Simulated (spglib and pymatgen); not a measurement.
Rb2Te(WO4)3: a form to analyse

A powder of Rb₂Te(WO₄)₃ is trigonal.

Simulated powder pattern, Cu Kα, λ = 1.54184 Å (kinematic, ideal powder, no thermal factors, no anomalous dispersion; the 18 strongest lines at most, above 1 %, up to 2θ = 90°):

| 2θ (°) | I/Imax (%) |
|---|---|
| 13.80 | 21 |
| 14.18 | 43 |
| 15.53 | 28 |
| 25.50 | 37 |
| 27.82 | 13 |
| 28.01 | 79 |
| 28.58 | 28 |
| 28.74 | 100 |
| 31.35 | 26 |
| 43.17 | 13 |
| 44.80 | 19 |
| 46.04 | 33 |
| 49.20 | 32 |
| 52.38 | 15 |
| 56.22 | 16 |
| 57.89 | 20 |
| 57.98 | 14 |
| 68.72 | 13 |

Index the lines and give the lattice centring and cell parameters.

Centring P, a = 7.4072 Å, b = 7.4072 Å, c = 12.4951 Å, α = 90.00°, β = 90.00°, γ = 120.00°. Lines: 13.80° (1 0 -1 0), 14.18° (0002), 15.53° (1 0 -1 1), 25.50° (1 0 -1 3), 27.82° (2 0 -2 0), 28.01° (2 -1 -1 2)+(1 1 -2 2), 28.58° (0004), 28.74° (2 0 -2 1), 31.35° (2 0 -2 2), 43.17° (2 1 -3 3)+(3 -1 -2 3), 44.80° (3 0 -3 2), 46.04° (2 0 -2 5), 49.20° (2 2 -4 0), 52.38° (2 0 -2 6), 56.22° (4 -1 -3 3)+(3 1 -4 3), 57.89° (4 -2 -2 4)+(2 2 -4 4), 57.98° (4 0 -4 1), 68.72° (4 1 -5 2)+(5 -1 -4 2). The structure behind the pattern has space group P31c (No. 159); the lines alone need not fix it.

Coordinates from mp-554970 of the Materials Project (computed, not measured). Worked out with spglib and pymatgen to 0.01 Å.
